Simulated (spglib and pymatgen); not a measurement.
# La₂Zn₁₇: one structure

Space group R-3m, hexagonal axes (No. 166); a = b = 9.0296 Å, c = 13.1611 Å, α = β = 90.00°, γ = 120.00°

| atom | site | symmetry | x | y | z |
|---|---|---|---|---|---|
| La | 6c | 3m | 0.0000 | 0.0000 | 0.3374 |
| Zn | 18h | .m | 0.0042 | 0.5021 | 0.1550 |
| Zn | 6c | 3m | 0.0000 | 0.0000 | 0.0983 |
| Zn | 9d | .2/m | 0.5000 | 0.5000 | 0.5000 |
| Zn | 18f | .2 | 0.0000 | 0.2892 | 0.0000 |

### Question
Which lines does a powder of this crystal give with Co Kα radiation (λ = 1.79026 Å)?

### Answer
Simulated powder pattern, Co Kα, λ = 1.79026 Å (kinematic, ideal powder, no thermal factors, no anomalous dispersion; the 30 strongest lines at most, above 1 %, up to 2θ = 90°):

```tsv
2θ (°)	d (Å)	I/Imax (%)	hkl
30.89	3.361	4.2	(2 0 -2 2)
33.06	3.146	26	(1 1 -2 3)
34.33	3.033	4.9	(1 0 -1 4)
38.78	2.696	8.5	(1 2 -3 2)
40.17	2.607	37	(3 0 -3 0)
41.66	2.517	27	(0 2 -2 4)
46.72	2.257	66	(2 2 -4 0)
47.09	2.241	100	(0 3 -3 3)+(3 0 -3 3)
48.05	2.199	15	(2 1 -3 4)
48.17	2.194	36	(0006)
48.40	2.184	19	(2 0 -2 5)
52.97	2.007	39	(2 2 -4 3)
53.96	1.973	7.1	(1 1 -2 6)
54.18	1.966	6.7	(1 2 -3 5)
55.15	1.934	4.8	(4 0 -4 1)
60.47	1.778	3.9	(3 2 -5 1)
64.46	1.678	5.1	(3 0 -3 6)+(0 3 -3 6)
68.51	1.590	13	(4 1 -5 3)+(1 4 -5 3)
68.70	1.586	6.1	(2 1 -3 7)
69.26	1.575	7.6	(3 2 -5 4)
69.36	1.573	17	(2 2 -4 6)
74.29	1.482	6.6	(2 3 -5 5)
77.93	1.424	14	(3 3 -6 3)
80.10	1.391	4.6	(1 1 -2 9)
83.21	1.348	5.9	(2 4 -6 4)
86.76	1.303	20	(6 0 -6 0)
87.21	1.298	6.2	(3 2 -5 7)
87.73	1.292	5.4	(5 1 -6 4)
88.00	1.289	5.9	(4 2 -6 5)
89.15	1.275	22	(0 3 -3 9)+(3 0 -3 9)
```

Coordinates from mp-30709 of the Materials Project (computed, not measured). (spglib and pymatgen; tolerance 0.01 Å.)
